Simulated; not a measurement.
A run for the program: R-PBE0/def2-TZVPPD on CH3F (SMILES CF) with ghost functions, monomers drawn apart or pushed together. Files ending in .json are basis or fitting sets from the Basis Set Exchange.

Input for the program:
```yaml
crystal:
  periodic: [false, false, false]
  atoms:
    - {symbol: C, position_ang: [-0.20521629, -0.09752163, 5.10342112]}
    - {symbol: F, position_ang: [0.88329421, 0.45129403, 4.42892348]}
    - {symbol: H, position_ang: [-0.89153324, -0.51701595, 4.36794557]}
    - {symbol: H, position_ang: [0.15805061, -0.87757515, 5.77320932]}
    - {symbol: H, position_ang: [-0.69499620, 0.69225952, 5.67388132]}
basis:
  gaussian:
    orbitals: def2-TZVPPD.json
    ghost_atoms:
      - {symbol: P, position_ang: [0.10379918, -0.20556272, 0.89615471]}
      - {symbol: H, position_ang: [0.19238662, -0.25240307, -0.51976337]}
      - {symbol: H, position_ang: [0.45155433, 1.16545593, 0.96856178]}
      - {symbol: H, position_ang: [1.43428912, -0.65060152, 1.09010239]}
hamiltonian:
  xc: {name: PBE0}
scf: {lower_state_search: off}
```

The log:

```
WARN dft: RAYON_NUM_THREADS=1 ignored (pool sized by the plan → 1); use --threads N
Functional definition: PBE0
these checks for a lower state are left out or cut short: stability, starts, cluster_reference, orbital_swaps, neighbouring_geometries, increment
integrals: 0.11 GiB planned
1015 factors; their error is unknown
mean field: 0.99 GiB planned
mean field evaluation 1: about -3798.2518 eV, gradient 3.1e1 eV
mean field evaluation 2: about -3798.3193 eV, gradient 3.2e1 eV
mean field evaluation 4: about -3800.2381 eV, gradient 1.7e0 eV
mean field evaluation 8: about -3800.2424 eV, gradient 1.1e-2 eV
mean field evaluation 16: about -3800.2393 eV, gradient 5.6e-6 eV
mean field -3800.23925109 eV, -139.6562165829 hartree, gradient 5.6e-6 eV, S^2 0.000000; 0 other end points of the search recorded, 0 dependent functions left out
reference -3800.23927931 eV, -139.6562176199 hartree; 9, 9 occupied and 218, 218 virtual orbitals, 1015 factors
Total energy: -3800.23927931 eV, -139.6562176199 hartree
Checks for a lower state left out: stability, starts, cluster_reference, orbital_swaps, neighbouring_geometries, increment
```

The calculation finished and met its thresholds.

Cost: very roughly 1.9 core-seconds.
